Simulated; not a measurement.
# RuIBr (1T monolayer (Janus)): converging the G0W0 gap

How do accuracy and time trade against each other in G0W0 on RuIBr (1T monolayer (Janus))?

Main program and level: unnamed code; G0W0 on PBE, plane waves, PAW.

Most raw output is cut from this account.

### Step 1. The starting structure

The cell holds 3 atoms: 1 Ru, 1 Br and 1 I. Its edges and angles: a = 3.905 Å, b = 3.905 Å, c = 28.700 Å, α = 90.0°, β = 90.0°, γ = 120.0°. Vacuum lies along c.

The structure was relaxed with PBE. The runs that relaxed it are not among those shown. Spin-orbit coupling is left out unless a step names it. The default PAW set here is soft_2. Its files were made with PBE. The Coulomb interaction is cut off across the vacuum.

### Step 2. 82 empty bands, screening to 21 eV

G0W0 replaces the xc potential by the self-energy, built once from these orbitals. Only a window of levels is corrected, while the sums run over the empty bands that the input names.

File input.yaml:

```yaml
crystal:
  lattice:
    - [3.9048318682, 0.0, 0.0]
    - [-1.9524159341, 3.3816835953, 0.0]
    - [0.0, 0.0, 28.7]
  atoms:
    - { symbol: Ru, position: [0.0, 0.0, 0.4991747344] }
    - { symbol: Br, position: [0.3333333333, 0.6666666667, 0.547480583] }
    - { symbol: I, position: [0.6666666667, 0.3333333333, 0.452519417] }
  periodic: [true, true, false]
kpoints:
  mp_grid: { grid: [6, 6, 1] }
hamiltonian:
  xc: pbe
scf:
  occupations: { method: fixed }
gw:
  n_empty_bands: 82
  ecut_chi: 21.0
  qp_bands: [v2, c2]
  qp_kpoints: band_edges
  screening: { model: contour_deformation }
```

The run is started by

```
dft run input.yaml --threads 8 --pin off --max-ram 13824MiB --backend cpu --events-out ev --progress --plain --runs-dir out
```

It took 14 s on 8 threads of Arm Neoverse V1, shared host; peak memory 1.5 GiB; 1.8 min of CPU time.

Numbers from this step:

```yaml
bands_summed: 102
plane_waves_in_the_screening_matrix: 99
q_points_in_the_mesh: 36
g0w0_gap_on_the_mesh: 2.265 eV
k_of_the_valence_top: 0, 0.1667, 0
k_of_the_conduction_bottom: 0, 0.1667, 0
starting_gap_on_the_mesh: 1.255 eV
z_at_the_valence_top: 0.6743
z_at_the_conduction_bottom: 0.7038
least_direct_g0w0_gap_on_the_computed_points: 2.265 eV
```

The gap on the mesh goes from 1.25 eV to 2.26 eV, a correction of +1.01 eV, though a band edge has moved to another state. The program marks an edge row as in doubt.

### Step 3. 234 empty bands, screening to 42 eV

Bands and screening cutoff are moved together, since each hides the error of the other.

Changes to input.yaml since step 2:

```diff
@@ -17,4 +17,4 @@
 gw:
-  n_empty_bands: 82
-  ecut_chi: 21.0
+  n_empty_bands: 234
+  ecut_chi: 42.0
   qp_bands: [v2, c2]
```

The job ended after 48 s (8 threads; peak memory 3.8 GiB).

Numbers from this step:

```
bands summed                                 : 254
plane waves in the screening matrix          : 223
q-points in the mesh                         : 36
G0W0 gap on the mesh                         : 2.177 eV
k of the valence top                         : 0, 0.1667, 0
k of the conduction bottom                   : 0.3333, 0.3333, 0
starting gap on the mesh                     : 1.255 eV
Z at the valence top                         : 0.6631
Z at the conduction bottom                   : 0.6830
least direct G0W0 gap on the computed points : 2.191 eV
```

Against the run with 6×6×1 mesh, 82 empty bands, screening to 21 eV, the gap moves by −0.09 eV.

### Step 4. 503 empty bands, screening to 70 eV

Changes to input.yaml since step 3:

```diff
@@ -16,5 +16,6 @@
   occupations: { method: fixed }
+  convergence: { dr2_threshold: 1.0e-10 }
 gw:
-  n_empty_bands: 234
-  ecut_chi: 42.0
+  n_empty_bands: 503
+  ecut_chi: 70.0
   qp_bands: [v2, c2]
```

The job ended after 3.6 min (8 threads; peak memory 9.1 GiB).

Numbers from this step:

| Quantity | Value |
| --- | --- |
| bands summed | 523 |
| plane waves in the screening matrix | 513 |
| G0W0 gap on the mesh | 2.174 eV |
| k of the valence top | 0, 0.1667, 0 |
| k of the conduction bottom | 0.3333, 0.3333, 0 |
| starting gap on the mesh | 1.255 eV |
| least direct G0W0 gap on the computed points | 2.188 eV |

Against the run with 6×6×1 mesh, 234 empty bands, screening to 42 eV, the gap moves by −0.003 eV.

### Step 5. 925 empty bands, screening to 105 eV

Changes to input.yaml since step 4:

```diff
@@ -16,6 +16,5 @@
   occupations: { method: fixed }
-  convergence: { dr2_threshold: 1.0e-10 }
 gw:
-  n_empty_bands: 503
-  ecut_chi: 70.0
+  n_empty_bands: 925
+  ecut_chi: 105.0
   qp_bands: [v2, c2]
```

It took 15 min on 8 threads; peak memory 9.4 GiB.

This step gave:

| Property | Result |
| --- | --- |
| bands summed | 945 |
| plane waves in the screening matrix | 941 |
| G0W0 gap on the mesh | 2.190 eV |
| k of the valence top | 0, 0.1667, 0 |
| k of the conduction bottom | 0.3333, 0.3333, 0 |
| starting gap on the mesh | 1.255 eV |
| least direct G0W0 gap on the computed points | 2.200 eV |

Against the run with 6×6×1 mesh, 503 empty bands, screening to 70 eV, the gap moves by +0.016 eV.

### Step 6. Changing the k mesh: 3×3×1 mesh, 234 empty bands, screening to 42 eV

A second mesh at equal bands and cutoff isolates the sampling error. Bands and cutoff differ from the step before, so it is read against an earlier run that matches them.

Changes to input.yaml since step 5:

```diff
@@ -11,3 +11,3 @@
 kpoints:
-  mp_grid: { grid: [6, 6, 1] }
+  mp_grid: { grid: [3, 3, 1] }
 hamiltonian:
@@ -17,4 +17,4 @@
 gw:
-  n_empty_bands: 925
-  ecut_chi: 105.0
+  n_empty_bands: 234
+  ecut_chi: 42.0
   qp_bands: [v2, c2]
```

Elapsed: 15 s, on 8 threads; peak memory 1.8 GiB.

Numbers from this step:

```
bands summed                                 : 254
plane waves in the screening matrix          : 223
G0W0 gap on the mesh                         : 2.262 eV
k of the valence top                         : 0, 0.3333, 0
k of the conduction bottom                   : 0.3333, 0.3333, 0
starting gap on the mesh                     : 1.367 eV
least direct G0W0 gap on the computed points : 2.346 eV
```

Against the run with 6×6×1 mesh, 234 empty bands, screening to 42 eV, the gap moves by +0.08 eV, while the start moved by +0.11 eV. A band edge is found at another k point on this mesh.

### Step 7. Changing the k mesh: 9×9×1 mesh, 234 empty bands, screening to 42 eV

Changes to input.yaml since step 6:

```diff
@@ -11,3 +11,3 @@
 kpoints:
-  mp_grid: { grid: [3, 3, 1] }
+  mp_grid: { grid: [9, 9, 1] }
 hamiltonian:
```

It took 2.6 min on 8 threads; peak memory 3.9 GiB; 20 min of CPU time.

Numbers from this step:

```yaml
bands_summed: 254
plane_waves_in_the_screening_matrix: 223
g0w0_gap_on_the_mesh: 2.027 eV
k_of_the_valence_top: 0, 0.2222, 0
k_of_the_conduction_bottom: 0, 0.2222, 0
starting_gap_on_the_mesh: 1.148 eV
least_direct_g0w0_gap_on_the_computed_points: 2.027 eV
```

Against the run with 3×3×1 mesh, 234 empty bands, screening to 42 eV, the gap moves by −0.23 eV, while the start moved by −0.22 eV. A band edge is found at another k point on this mesh.

### Step 8. Convergence and cost

Times are wall times on 8 threads of Arm Neoverse V1, shared host, good to a factor of about two.

```tsv
mesh	files	frequency	bands summed	cutoff (eV)	start (eV)	G0W0 (eV)	time	host memory (GiB)
6×6×1	default PAW	contour deformation	102	21	1.255	2.265	14 s	1.5
6×6×1	default PAW	contour deformation	254	42	1.255	2.177	48 s	3.8
6×6×1	default PAW	contour deformation	523	70	1.255	2.174	3.6 min	9.1
6×6×1	default PAW	contour deformation	945	105	1.255	2.190	15 min	9.4
3×3×1	default PAW	contour deformation	254	42	1.367	2.262	15 s	1.8
9×9×1	default PAW	contour deformation	254	42	1.148	2.027	2.6 min	3.9
```

The parts of the quasiparticle energy at the two band edges (eV; QP = start + Σx + Σc − Vxc):

```tsv
run	edge	start	Σx	Σc	Vxc	Z	QP
102 bands	valence top	-4.78	-25.43	3.83	-21.83	0.67	-4.55
102 bands	conduction bottom	-3.47	-15.71	-3.26	-20.16	0.70	-2.29
254 bands	valence top	-4.78	-25.43	3.73	-21.83	0.66	-4.66
254 bands	conduction bottom	-3.53	-16.21	-3.80	-21.06	0.68	-2.48
523 bands	valence top	-4.78	-25.43	3.52	-21.83	0.66	-4.87
523 bands	conduction bottom	-3.53	-16.21	-4.01	-21.06	0.68	-2.69
945 bands	valence top	-4.78	-25.43	3.37	-21.83	0.65	-5.02
945 bands	conduction bottom	-3.53	-16.21	-4.14	-21.06	0.67	-2.83
```

 Where G0W0 reorders the edges (102 bands), the two states listed lie further apart at the start than the starting gap.

### Step 9. Outcome

```json
{
 "102 bands, 21 eV": "2.265 eV",
 "254 bands, 42 eV": "2.177 eV",
 "523 bands, 70 eV": "2.174 eV",
 "945 bands, 105 eV": "2.190 eV",
 "mesh and start": "6×6×1, PBE"
}
```

**Reading.** From 102 to 945 bands the gap moves by −0.07 eV while the time grows 64-fold. The gap turns back along the series, so no limit is drawn from it. On the 3×3×1 mesh in place of 6×6×1 the gap differs by +0.08 eV, of which +0.11 eV is already in the start. On the 9×9×1 mesh in place of 6×6×1 the gap differs by −0.15 eV, of which −0.11 eV is already in the start. The 6×6×1 mesh misses a band edge: over a band path and the mesh of a run apart the PBE gap is 1.15 eV, so the G0W0 gap over the zone may lie about 0.11 eV below its value on the mesh. The mesh in the plane is coarse for a sheet; gap and any exciton binding can still move on denser ones. The runs have no spin polarisation. For a closed low-spin shell that is the natural state; where a d or f shell is open it is a constraint, and the gap is then not the crystal's own. With d states at the gap, one-shot GW leans hard on its start. The many-body steps are scalar-relativistic: spin-orbit coupling is not in them.

[Paths, hosts, dates, memory and timing lines, banners, echoed tables and standing remarks are left out of the program output.]

[Logs are printed without paths, hosts, clocks, repeated set-up lines and the standing remarks that a program may print on its own settings, such as how far it seeks lower states.]

[Runs of the session that timed out or met a known fault of the program may be left out.]

[Cells called generated may have been cut or substituted from an entry of the Crystallography Open Database or the Materials Project.]

[Hosts, paths, dates, database ids (printed as entryN), source tags and the programs' standing remarks are cut or masked in the printed files.]
